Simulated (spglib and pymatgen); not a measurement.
Dy4CdPt in F-43m

```cif
data_Cd16Dy64Pt16
_chemical_formula_sum 'Dy64 Cd16 Pt16'
_space_group_name_H-M_alt 'F-43m'
_space_group_IT_number 216
_space_group_name_Hall 'F -4 2 3'
_cell_length_a 13.62486
_cell_length_b 13.62486
_cell_length_c 13.62486
_cell_angle_alpha 90.000
_cell_angle_beta 90.000
_cell_angle_gamma 90.000
loop_
_atom_site_label
_atom_site_type_symbol
_atom_site_symmetry_multiplicity
_atom_site_Wyckoff_symbol
_atom_site_fract_x
_atom_site_fract_y
_atom_site_fract_z
_atom_site_occupancy
Dy1 Dy 16 e 0.85221 0.85221 0.85221 1
Dy2 Dy 24 f 0.00000 0.00000 0.30995 1
Dy3 Dy 24 g 0.06425 0.25000 0.25000 1
Cd1 Cd 16 e 0.08152 0.08152 0.08152 1
Pt1 Pt 16 e 0.64318 0.64318 0.64318 1
```

Task: How many optical modes are there at Γ, of which symmetry, and which show in IR and Raman spectra?

Result: Point group -43m, 24 atoms in the primitive cell, 72 modes. Γ = 5A1 + 5E + 7T1 + 12T2. Acoustic: T2. IR active: 11T2. Raman active: 5A1 + 5E + 11T2. Silent: 7T1. (Labels as in phonopy's character tables, standard setting.)

Coordinates from mp-1212919 of the Materials Project (computed, not measured). Worked out with spglib and pymatgen to 0.01 Å.
